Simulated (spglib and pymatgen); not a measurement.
ZnCu₂SnS₄ structure problem

An unreduced description of a crystal follows.

```
CELL_PARAMETERS angstrom
     -3.92617     2.36440    -2.84995
     -0.40417    -4.40243    -3.09558
     -1.91898    -5.42142     3.25604
ATOMIC_POSITIONS crystal
  Cu 0.28997 0.76230 0.40756
  Cu 0.78997 0.26230 0.40756
  S  0.91527 0.12108 0.17408
  S  0.64875 0.90352 0.64104
  S  0.43119 0.63700 0.17408
  S  0.16467 0.38760 0.64104
  Sn 0.03997 0.51230 0.90756
  Zn 0.53997 0.01230 0.90756
```

Task: Determine the space group and list the independent atoms.

Result: Tetragonal, point group -42m, Pearson symbol tI16; the primitive cell holds 8 atoms. Sites, in one of the equivalent choices of origin:

Space group I-42m (No. 121); a = 5.397 Å, b = 5.397 Å, c = 10.791 Å, α = 90.00°, β = 90.00°, γ = 90.00°

```json
[
 {"atom": "Zn", "site": "2a", "symmetry": "-42m", "x": "0.0000", "y": "0.0000", "z": "0.0000"},
 {"atom": "Cu", "site": "4d", "symmetry": "-4..", "x": "0.0000", "y": "0.5000", "z": "0.2500"},
 {"atom": "Sn", "site": "2b", "symmetry": "-42m", "x": "0.0000", "y": "0.0000", "z": "0.5000"},
 {"atom": "S", "site": "8i", "symmetry": "..m", "x": "0.2580", "y": "0.2580", "z": "0.3667"}
]
```

Structure: Materials Project mp-1025500, relaxed with DFT. (spglib and pymatgen; tolerance 0.01 Å.)
